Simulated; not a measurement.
Band structure of AlAu₂ (P1, 3 atoms in the cell).

```xyz
3
Lattice="-1.6715 1.6715 4.3991 1.6715 -1.6715 4.3991 1.6715 1.6715 -4.3991" Properties=species:S:1:pos:R:3 pbc="T T T"
Al     0.0139     0.0356     0.0233
Au     0.0658     0.0185     5.7689
Au    -0.0798    -0.0541     3.0059
```

Level of theory: LDA (PW92), PAW files made with PBE (plane waves).

Settings: basis.ecutwfc = 420 eV; kpoints.mp_grid.grid = 6 6 8; hamiltonian.xc = lda; hamiltonian.pseudopotentials = {kind: paw} (an earlier, softer set of the program's PAW files); scf.occupations.method = gaussian; scf.occupations.width = 0.1 eV; kpoints.band_path.npoints = 8.

The starting cell comes from a database of computed structures (which also holds hypothetical and non-ambient phases and stackings), without a prior relaxation at this level. Its atoms were displaced at random from the sites of space group no. 139. Spin-orbit coupling is off.

Levels in eV from the Fermi level, bands 18 to 24:
| point | 18 | 19 | 20 | 21 | 22 | 23 | 24 |
|---|---|---|---|---|---|---|---|
| Γ | -4.63 | -3.52 | -1.24 | 0.94 | 5.63 | 5.68 | 6.30 |
| X | -3.43 | -2.90 | -1.39 | 0.67 | 0.97 | 1.88 | 2.13 |
| Y | -3.39 | -2.29 | -1.68 | -0.69 | 0.79 | 2.46 | 3.92 |
| S | -3.89 | -3.34 | -3.20 | -2.93 | 4.26 | 5.47 | 6.78 |
| Z | -3.55 | -3.30 | -2.89 | 2.71 | 2.77 | 6.46 | 6.82 |
| S1 | -3.89 | -3.34 | -3.20 | -2.93 | 4.26 | 5.47 | 6.78 |
| N | -3.28 | -3.13 | -3.11 | -2.04 | 1.55 | 7.20 | 7.46 |
| P | -3.40 | -1.39 | -1.25 | -1.16 | 0.90 | 2.11 | 3.97 |
| Y1 | -3.45 | -2.26 | -1.66 | -0.76 | 0.81 | 2.46 | 3.93 |

Bands cross the Fermi level along this path, so the cell is metallic at this level.

Keys are those of the program.
